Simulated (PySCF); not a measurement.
Ligand exchange on a metal centre used in film growth or etching (Sc Br-H). All species are isolated molecules in the gas phase.

The HOMO–LUMO gap from two functionals at the same geometries (BP86-D3(BJ)/def2-SVP), both in PySCF: PBE-D3(BJ)/def2-TZVP and B3LYP-D3(BJ)/def2-TZVP. B3LYP has the VWN-RPA correlation part, as in Gaussian. 

```json
[
 {"species": "0 of 3 Br replaced by H ([Sc(Br)3])", "PBE-D3(BJ)/def2-TZVP (eV)": "3.11", "B3LYP-D3(BJ)/def2-TZVP (eV)": "4.62"},
 {"species": "1 of 3 Br replaced by H ([Sc(Br)2(H)])", "PBE-D3(BJ)/def2-TZVP (eV)": "2.85", "B3LYP-D3(BJ)/def2-TZVP (eV)": "4.63"},
 {"species": "3 of 3 Br replaced by H ([Sc(H)3])", "PBE-D3(BJ)/def2-TZVP (eV)": "2.68", "B3LYP-D3(BJ)/def2-TZVP (eV)": "4.49"}
]
```

Over these rows, drawn at random from the members with no instability flagged (it was tested for open shells, ions and some series alone), PBE minus B3LYP-D3(BJ): mean -1.70 eV, from -1.80 eV to -1.52 eV.
